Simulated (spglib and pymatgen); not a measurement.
This cell was written in a non-standard basis with a shifted origin.

```xyz
14
Lattice="5.4466 0.0000 5.4466 5.4466 5.4466 10.8932 -10.8932 0.0000 0.0000" Properties=species:S:1:pos:R:3 pbc="T T T"
Mn     5.6150     3.9597    10.3103
Mn     2.8917     1.2364     7.5870
S     -1.1172     2.6741     6.1493
S     -1.1172     5.2454    14.4713
S     -6.7159     2.5221     6.3013
S      1.6061     2.5221     8.8726
S     -3.9926     2.6741     9.0247
S     -3.9926     5.2454    11.5959
S      4.1773     5.3974    14.3192
S      1.6061     5.3974    11.7480
Yb    -1.1932     5.3214    11.6719
Yb    -1.1932     2.5981     8.9486
Yb    -3.9165     2.5981     6.2253
Yb     6.9767     5.3214    14.3952
```

Find the space group, the conventional cell and the occupied Wyckoff positions.

Cubic, point group m-3m, Pearson symbol cF56, spinel structure; the primitive cell holds 14 atoms. Sites, in one of the equivalent choices of origin:

Space group Fd-3m, origin choice 1 (No. 227); a = 10.893 Å, b = 10.893 Å, c = 10.893 Å, α = 90.00°, β = 90.00°, γ = 90.00°

```tsv
atom	site	symmetry	x	y	z
Yb	16d	.-3m	0.6250	0.6250	0.6250
Mn	8a	-43m	0.0000	0.0000	0.0000
S	32e	.3m	0.3680	0.3680	0.3680
```

Coordinates from mp-20213 of the Materials Project (computed, not measured). Worked out with spglib and pymatgen to 0.01 Å.
